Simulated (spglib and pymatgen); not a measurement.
Space group Pmmn, origin choice 1 (No. 59); a = 4.9582 Å, b = 6.0783 Å, c = 5.0971 Å, α = β = γ = 90.00°

```
atom  site  symmetry       x       y       z
----  ----  --------  ------  ------  ------
Tm      2a       mm2  0.0000  0.0000  0.3457
Au      2b       mm2  0.0000  0.5000  0.3356
Au      4e       m..  0.5000  0.2449  0.1612
```

Generate every atomic position in the conventional cell.

8 atoms, in fractional coordinates:

```tsv
atom	x	y	z
Tm	0.0000	0.0000	0.3457
Tm	0.5000	0.5000	0.6543
Au	0.0000	0.5000	0.3356
Au	0.5000	0.0000	0.6644
Au	0.0000	0.2551	0.8388
Au	0.0000	0.7449	0.8388
Au	0.5000	0.2449	0.1612
Au	0.5000	0.7551	0.1612
```

Coordinates from mp-568247 of the Materials Project (computed, not measured). By spglib and pymatgen, symprec 0.01 Å.
